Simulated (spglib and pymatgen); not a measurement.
This cell was written in a non-standard basis with a shifted origin.

```
Rb(AsIr)2
1.0
    2.51263    -2.13897    -2.31840
    1.43636     4.38751    -5.99875
    3.36260    11.62715    -7.08299
As Ir Rb
2 2 1
Cartesian
  1.81585   4.70740  -4.33596
  2.83270   8.22345  -6.47786
  4.42124   8.30272  -8.33686
  2.73994   2.48915  -4.79537
  4.00558  12.27900  -8.94841
```

Problem. Reduce this cell to its standard setting and name the space group.

Solution. Tetragonal, point group 4/mmm, Pearson symbol tI10; the primitive cell holds 5 atoms. Sites, in one of the equivalent choices of origin:

Space group I4/mmm (No. 139); a = 4.033 Å, b = 4.033 Å, c = 14.024 Å, α = 90.00°, β = 90.00°, γ = 90.00°

| atom | site | symmetry | x | y | z |
|---|---|---|---|---|---|
| Rb | 2a | 4/mmm | 0.0000 | 0.0000 | 0.0000 |
| As | 4e | 4mm | 0.0000 | 0.0000 | 0.3488 |
| Ir | 4d | -4m2 | 0.0000 | 0.5000 | 0.2500 |

Structure: Materials Project mp-1207207, relaxed with DFT. (spglib and pymatgen; tolerance 0.01 Å.)
